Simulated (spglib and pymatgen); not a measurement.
# Er(Ni₂As)₂: a form to analyse

Er(Ni2As)2: tetragonal, a = 7.1727 Å, b = 7.1727 Å, c = 3.7257 Å, α = 90.00°, β = 90.00°, γ = 90.00°.

Question: Give the spacings of the planes (-1 0 1) and (1 -1 0) and the angle between them.

Answer: d(-1 0 1) = 3.306 Å, d(1 -1 0) = 5.072 Å, angle between normals 109.0°; both lie in the zone [111].

Question: Give the spacings of the planes (3 2 -1) and (3 -2 1) and the angle between them.

Answer: d(3 2 -1) = 1.755 Å, d(3 -2 1) = 1.755 Å, angle between normals 85.6°; both lie in the zone [0 -1 -2].

Question: Compute d for (012) and (0 -1 1) and their interplanar angle.

Answer: d(012) = 1.803 Å, d(0 -1 1) = 3.306 Å, angle between normals 42.0°; both lie in the zone [100].

The structure is the DFT-relaxed one (GGA, GGA+U or r2SCAN) of Materials Project entry mp-510482. Analysis: spglib and pymatgen, 0.01 Å.
